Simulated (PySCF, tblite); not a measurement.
Dissociation curve of SiF, doublet. Each curve is given relative to its own lowest point near equilibrium.

| R / Å | A | B | C |
|---|---|---|---|
| 1.21 | 885.2 | 760.2 | 727.0 |
| 1.28 | 479.4 | 456.7 | 446.3 |
| 1.38 | 183.5 | 192.4 | 199.5 |
| 1.45 | 84.5 | 88.5 | 99.6 |
| 1.53 | 28.1 | 24.4 | 34.3 |
| 1.55 | 19.9 | 15.2 | 24.2 |
| 1.61 | 5.0 | 0.2 | 5.2 |
| 1.67 | 0.0 | 0.0 | 0.0 |
| 1.72 | 0.7 | 8.1 | 3.5 |
| 1.78 | 5.4 | 25.1 | 14.8 |
| 1.86 | 15.9 | 56.0 | 38.3 |
| 2.02 | 45.3 | 132.1 | 101.7 |
| 2.17 | 78.9 | 206.5 | 168.2 |

Energies in kJ/mol.

### Question
Which curve belongs to which method? The methods are PySCF with CASSCF(11,8)/cc-pVDZ; tblite 0.5.0 with GFN2-xTB, 300 K electronic temperature; unrestricted Hartree-Fock/3-21G run with PySCF.

### Answer
A is GFN2-xTB; B is UHF/3-21G; C is CASSCF(11,8).

The scan ran from 1.21 to 6.40 Å; beyond the distances shown one of the unrestricted levels run for this scan, shown here or not, changes its spin distribution in one step.
